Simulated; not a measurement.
Some atoms of an NVE trajectory of Li2O (antifluorite type), a model cell with F and charge-balancing vacancies on random sites, cell Li62O30F2, with the crystal as the starting point [in the run: it stayed crystalline; mean temperature 1367 K (target 1300 K); density 1.78 g/cm³, volume +12 % from the start crystal's]; time step 1.5 fs, velocity Verlet. Computed with r2SCAN (plane waves, PAW). On the run's last frame a denser k-mesh moved the forces by 0.002 eV/Å rms, the static pressure by -0.01 GPa and the free energy by -1 meV/atom, which is about how far such values are converged.

```csv
atom,mass (u),x y z (Å),v (Å/fs),F (eV/Å)
Li1,6.940,0.97305 3.54936 4.17336,-0.013980 0.006876 -0.008629,1.6346 -1.0625 -1.8661
O12,15.999,2.67219 1.92771 0.46854,0.003264 -0.000555 -0.003482,-0.5733 1.2618 -0.1166
Li56,6.940,8.45577 3.69570 3.87580,-0.007524 -0.013154 -0.030006,0.5561 -1.4413 0.5672
O57,15.999,4.82311 -0.17770 0.44021,0.003293 0.002581 0.005863,1.0907 -0.5744 0.1957
```

Question: Give their positions one step later.

Answer: x' = x + vΔt + FΔt²/(2m), with 1 eV/(Å·u) = 0.0096485 Å/fs².
```tsv
atom	x' y' z' (Å)
Li1	0.95464 3.55801 4.15750
O12	2.67669 1.92774 0.46324
Li56	8.44535 3.67371 3.83168
O57	4.82879 -0.17422 0.44914
```
